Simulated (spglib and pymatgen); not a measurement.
```cif
data_Ca4N12W4
_chemical_formula_sum 'Ca4 W4 N12'
_space_group_name_H-M_alt 'C2/m'
_space_group_IT_number 12
_space_group_name_Hall '-C 2y'
_cell_length_a 14.45078
_cell_length_b 3.62999
_cell_length_c 5.79695
_cell_angle_alpha 90.000
_cell_angle_beta 106.268
_cell_angle_gamma 90.000
loop_
_atom_site_label
_atom_site_type_symbol
_atom_site_symmetry_multiplicity
_atom_site_Wyckoff_symbol
_atom_site_fract_x
_atom_site_fract_y
_atom_site_fract_z
_atom_site_occupancy
Ca1 Ca 4 i 0.08976 0.50000 0.29087 1
W1 W 4 i 0.34308 0.50000 0.12541 1
N1 N 4 i 0.12984 0.00000 0.55556 1
N2 N 4 i 0.03448 0.00000 0.94397 1
N3 N 4 i 0.19181 0.50000 0.02083 1
```

**Question.** Describe the stacking of atomic layers parallel to (010) and the surface mesh of an ideal cut.

**Answer.** Surface mesh 5.797 Å × 13.982 Å, angle 97.2°, area 80.42 Å². The stacking repeats (up to a lateral shift) every 1.815 Å. Layers (atoms within 0.1 Å grouped), per mesh:

| layer | height (Å) | atoms | gap to next (Å) |
|---|---|---|---|
| 1 | 0.00 | Ca2 N6 W2 | 1.81 |

The structure is the DFT-relaxed one (GGA, GGA+U or r2SCAN) of Materials Project entry mp-989616. Worked out with spglib and pymatgen to 0.01 Å.
